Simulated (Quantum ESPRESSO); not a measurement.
ZnCdS2 (changed cell): field gradients at the nuclei

```
CdZnS2
1.0
    3.99526     0.00000     0.00000
   -1.99763     3.46000     0.00000
    0.00000     0.00000     6.61127
Cd Zn S
1 1 2
Direct
  0.33333   0.66667   0.00563
  0.66667   0.33333   0.49934
  0.33333   0.66667   0.39104
  0.66667   0.33333   0.85399
```
The cell was made here from a computed Materials Project entry: one of 2 Zn replaced by Cd, cell and atoms relaxed (PBE without dispersion, pw.x of a modified build of Quantum ESPRESSO, symmetry kept). The parent is ZnS in P6₃mc. The swapped cell is a model, not a known phase. Stability against distortions was not tested.

Convention: |Vzz| is the largest principal value, η_Q = (Vxx − Vyy)/Vzz, |C_Q| = |eQVzz/h|. Cores are frozen. Against all-electron runs on small test molecules, this scheme's |Vzz| missed by +4 % on Zn, −3 % on S. Cd had no test against all-electron runs.

Quadrupole moments taken as inputs (sizes, barn, from the tables of PySCF and pymatgen): ⁶⁷Zn 0.15, ³³S 0.0678.

Task: What do the calculations give at each independent site (field gradients by a PBE PAW density (pw.x of Quantum ESPRESSO, JTH datasets) with the all-electron reconstruction of Petrilli and co-workers, 20 Ha, k-mesh 7×7×4 through Γ)?

Result: 
```json
[
 {"site": "Cd (atom 1)", "site symmetry": "3m", "Vzz (10²¹ V/m²)": "-0.39", "η_Q": "0.00", "∣C_Q∣ (MHz)": "–"},
 {"site": "Zn (atom 2)", "site symmetry": "3m", "Vzz (10²¹ V/m²)": "-0.85", "η_Q": "0.00", "∣C_Q∣ (MHz)": "3.10 (⁶⁷Zn)"},
 {"site": "S1 (atom 3)", "site symmetry": "3m", "Vzz (10²¹ V/m²)": "-1.02", "η_Q": "0.00", "∣C_Q∣ (MHz)": "1.67 (³³S)"},
 {"site": "S2 (atom 4)", "site symmetry": "3m", "Vzz (10²¹ V/m²)": "2.72", "η_Q": "0.00", "∣C_Q∣ (MHz)": "4.46 (³³S)"}
]
```
